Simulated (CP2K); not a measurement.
```xyz
6
Lattice="3.1940 0.0000 0.0000 0.0000 3.1940 0.0000 0.0000 0.0000 26.4829" Properties=species:S:1:pos:R:3 pbc="T T T"
Si     1.5970     1.5970    16.4829
Si     0.0000     0.0000    10.0000
Mo     0.0000     0.0000    15.1941
Si     0.0000     0.0000    12.5775
Si     1.5970     1.5970    13.9053
Mo     1.5970     1.5970    11.2887
```

Method: PBE, GPW, DZVP-MOLOPT-SR-GTH basis, GTH-PBE potentials (GTH_POTENTIALS) (CP2K).

The set-up and first iterations of a CP2K log for a (001) slab of MoSi2 (cut from a parent of space group no. 139; 6 atoms in the cell):

```
 GLOBAL| Method name                                                        CP2K
 GLOBAL| Project name                                                       calc
 GLOBAL| Run type                                                   ENERGY_FORCE

 TOTAL NUMBERS AND MAXIMUM NUMBERS

  Total number of            - Atomic kinds:                                   2
                             - Atoms:                                          6
                             - Shell sets:                                     6
                             - Shells:                                        36
                             - Primitive Cartesian functions:                 30
                             - Cartesian basis functions:                    118
                             - Spherical basis functions:                    104

  Maximum angular momentum of- Orbital basis functions:                        3
   [... lines left out ...]
                        max_diis:                                              4
                        eps_scf:                                        1.00E-07
                        eps_diis:                                       1.00E-01
                        eps_eigval:                                     1.00E-05
                        level_shift [a.u.]:                             0.000000
                        added MOs                                         8    0
                        Mixing method:                            BROYDEN_MIXING
                                                charge density mixing in g-space
                        Smear method:                                   GAUSSIAN
                        Smearing width (sigma) [a.u.]:                  3.67E-03
                        Accuracy threshold:                             1.00E-10
                        No outer SCF

 Extrapolation method: initial_guess

 Number of electrons:                                                         44
 Number of occupied orbitals:                                                 22
 Number of molecular orbitals:                                                30

 Number of orbital functions:                                                104
 Number of independent orbital functions:                                    104
 SCF WAVEFUNCTION OPTIMIZATION

  Step     Update method      Time    Convergence         Total energy    Change
     1 NoMix/Diag. 0.20E+00      -     2.15871414      -153.3845201774 -1.53E+02
     2 Broy./Diag. 0.20E+00      -     0.10777412      -155.6663136474 -2.28E+00
     3 Broy./Diag. 0.20E+00      -     0.07126318      -153.5406491551  2.13E+00
     4 Broy./Diag. 0.20E+00      -     0.13514907      -152.5269557636  1.01E+00
     5 Broy./Diag. 0.20E+00      -     0.05303456      -152.2817090178  2.45E-01
     6 Broy./Diag. 0.20E+00      -     0.01207236      -152.1806453376  1.01E-01
```

Task: How does the run end?

Result: The run ended unconverged after 100 iterations. It gives no final result for the task that was set. The log goes on:

```
   [... 90 lines left out ...]
    97 Broy./Diag. 0.20E+00      -     0.00288148      -152.2141006150  8.12E-04
    98 Broy./Diag. 0.20E+00      -     0.00075459      -152.2135275759  5.73E-04
    99 Broy./Diag. 0.20E+00      -     0.00091069      -152.2132670616  2.61E-04
   100 Broy./Diag. 0.20E+00      -     0.00136859      -152.2132126786  5.44E-05
  Leaving inner SCF loop after reaching   100 steps.

  Total dipole moment perpendicular to
  the slab [electrons-Angstroem]:               0.0026125938

  Overlap energy of the core charge distribution:               0.00000000000033
  Self energy of the core charge distribution:               -298.19745430642513
  Core Hamiltonian energy:                                     66.93000237794246
  Hartree energy:                                              99.83925022815139
  Exchange-correlation energy:                                -20.78446267866136
  Smearing free energy correction:                             -0.00054826276115
  Fermi energy:                                                 0.03446275219883

  Total energy:                                              -152.21321267859582
  Total energy (extrapolated to sigma->0):                   -152.21293854721526

 *******************************************************************************
   [... lines left out ...]
 * /| |                                                                        *
 * / \                                                            qs_scf.F:702 *
 *******************************************************************************

 ===== Routine Calling Stack =====

            4 scf_env_do_scf
            3 qs_energies
            2 qs_forces
            1 CP2K
Abort(1) on node 0 (rank 0 in comm 0): application called MPI_Abort(MPI_COMM_WORLD, 1) - process 0
```

The starting cell has typed, rounded lattice constants, without a prior relaxation at this level. The slab is cut from that crystal, and its faces are unrelaxed. Its lattice was rescaled by up to half a per cent. Values carry the incompleteness of an atom-centred basis.

The run was DFT PBE, GPW, DZVP-MOLOPT-SR-GTH basis, GTH-PBE potentials (GTH_POTENTIALS). Main settings of its input:

CUTOFF: 500 Ry
REL_CUTOFF: 50 Ry
SMEAR/METHOD: GAUSSIAN
SIGMA: 0.1 eV
KPOINTS/SCHEME: MONKHORST-PACK 5 5 1
XC_FUNCTIONAL: PBE
Si/BASIS_SET: DZVP-MOLOPT-SR-GTH
Si/POTENTIAL: GTH-PBE-q4
Mo/BASIS_SET: DZVP-MOLOPT-SR-GTH
Mo/POTENTIAL: GTH-PBE-q14
SURFACE_DIPOLE_CORRECTION: T
METHOD: GPW
